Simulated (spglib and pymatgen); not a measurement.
The cell below is in an arbitrary setting: basis, origin, orientation and order of atoms are not standard.

```yaml
crystal:
  lattice:
    - [5.42915, -9.40356, 11.29217]
    - [-5.42915, 9.40356, 0.00000]
    - [-16.28745, 9.40356, 11.29217]
  atoms:
    - { symbol: As, position: [0.86529, 0.10031, 0.98818] }
    - { symbol: As, position: [0.19207, 0.42709, 0.66140] }
    - { symbol: As, position: [0.36529, 0.94675, 0.98818] }
    - { symbol: As, position: [0.69207, 0.25387, 0.66140] }
    - { symbol: As, position: [0.03851, 0.61997, 0.31496] }
    - { symbol: As, position: [0.53851, 0.79319, 0.31496] }
    - { symbol: Cs, position: [0.90929, 0.23779, 0.27805] }
    - { symbol: Cs, position: [0.90009, 0.17880, 0.61771] }
    - { symbol: Cs, position: [0.15915, 0.32645, 0.35865] }
    - { symbol: Cs, position: [0.98903, 0.47701, 0.69831] }
    - { symbol: Cs, position: [0.52962, 0.80833, 0.98818] }
    - { symbol: Cs, position: [0.69916, 0.31753, 0.98818] }
    - { symbol: Cs, position: [0.40929, 0.02766, 0.27805] }
    - { symbol: Cs, position: [0.02962, 0.56739, 0.98818] }
    - { symbol: Cs, position: [0.64389, 0.55212, 0.65485] }
    - { symbol: Cs, position: [0.94806, 0.85630, 0.98818] }
    - { symbol: Cs, position: [0.97722, 0.88545, 0.32151] }
    - { symbol: Cs, position: [0.14389, 0.05212, 0.65485] }
    - { symbol: Cs, position: [0.19916, 0.39727, 0.98818] }
    - { symbol: Cs, position: [0.44806, 0.35630, 0.98818] }
    - { symbol: Cs, position: [0.40009, 0.04927, 0.61771] }
    - { symbol: Cs, position: [0.65915, 0.19692, 0.35865] }
    - { symbol: Cs, position: [0.47722, 0.38545, 0.32151] }
    - { symbol: Cs, position: [0.48903, 0.68714, 0.69831] }
```

### Question
Reduce this cell to its standard setting and name the space group.

### Answer
Hexagonal, point group 6mm, Pearson symbol hP24; the primitive cell holds 24 atoms. Sites, in one of the equivalent choices of origin:

Space group P6₃cm (No. 185); a = b = 10.858 Å, c = 11.292 Å, α = β = 90.00°, γ = 120.00°

```json
[
 {"atom": "Cs", "site": "6c", "symmetry": "..m", "x": "0.3705", "y": "0.3705", "z": "0.5098"},
 {"atom": "Cs", "site": "6c", "symmetry": "..m", "x": "0.2899", "y": "0.2899", "z": "0.1794"},
 {"atom": "Cs", "site": "2a", "symmetry": "3.m", "x": "0.0000", "y": "0.0000", "z": "0.4283"},
 {"atom": "Cs", "site": "4b", "symmetry": "3..", "x": "0.3333", "y": "0.6667", "z": "0.2908"},
 {"atom": "As", "site": "6c", "symmetry": "..m", "x": "0.3268", "y": "0.3268", "z": "0.8455"}
]
```

Coordinates from mp-542220 of the Materials Project (computed, not measured). Worked out with spglib and pymatgen to 0.01 Å.
